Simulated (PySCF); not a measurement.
Precursor series Sc F-NH2. Gas-phase values, no solvent. One relaxed conformer stands for each flexible species; it need not be the lowest.

The LUMO from two functionals at the same geometries (BP86-D3(BJ)/def2-SVP), both in PySCF: PBE-D3(BJ)/def2-TZVP and TPSSh-D3(BJ)/def2-TZVP. 

```json
[
 {"species": "0 of 3 F replaced by NH2", "PBE-D3(BJ)/def2-TZVP (eV)": "-3.48"},
 {"species": "1 of 3 F replaced by NH2 ([Sc(F)2(NH2)])", "PBE-D3(BJ)/def2-TZVP (eV)": "-2.79"},
 {"species": "2 of 3 F replaced by NH2", "PBE-D3(BJ)/def2-TZVP (eV)": "-2.25"},
 {"species": "3 of 3 F replaced by NH2 ([Sc(NH2)3])", "PBE-D3(BJ)/def2-TZVP (eV)": "-1.80"}
]
```

Question: What does TPSSh-D3(BJ)/def2-TZVP give for each?

Answer: 
- 0 of 3 F replaced by NH2: -2.93
- 1 of 3 F replaced by NH2 ([Sc(F)2(NH2)]): -2.24
- 2 of 3 F replaced by NH2: -1.70
- 3 of 3 F replaced by NH2 ([Sc(NH2)3]): -1.26
Over these rows, drawn at random from the members with no instability flagged (it was tested for open shells, ions and some series alone), PBE minus TPSSh-D3(BJ): mean -0.55 eV, from -0.55 eV to -0.54 eV.
